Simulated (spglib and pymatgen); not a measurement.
## Ce₂O₃ in P-3m1

Space group P-3m1 (No. 164); a = 3.8710 Å, b = 3.8710 Å, c = 5.8958 Å, α = 90.00°, β = 90.00°, γ = 120.00°

```csv
atom,site,symmetry,x,y,z
Ce,2d,3m.,0.3333,0.6667,0.2387
O,2d,3m.,0.6667,0.3333,0.3511
O,1a,-3m.,0.0000,0.0000,0.0000
```

List all atoms of the conventional cell.

5 atoms, in fractional coordinates:

| atom | x | y | z |
|---|---|---|---|
| Ce | 0.3333 | 0.6667 | 0.2387 |
| Ce | 0.6667 | 0.3333 | 0.7613 |
| O | 0.3333 | 0.6667 | 0.6489 |
| O | 0.6667 | 0.3333 | 0.3511 |
| O | 0.0000 | 0.0000 | 0.0000 |

Structure: Materials Project mp-2721, relaxed with DFT. (spglib and pymatgen; tolerance 0.01 Å.)
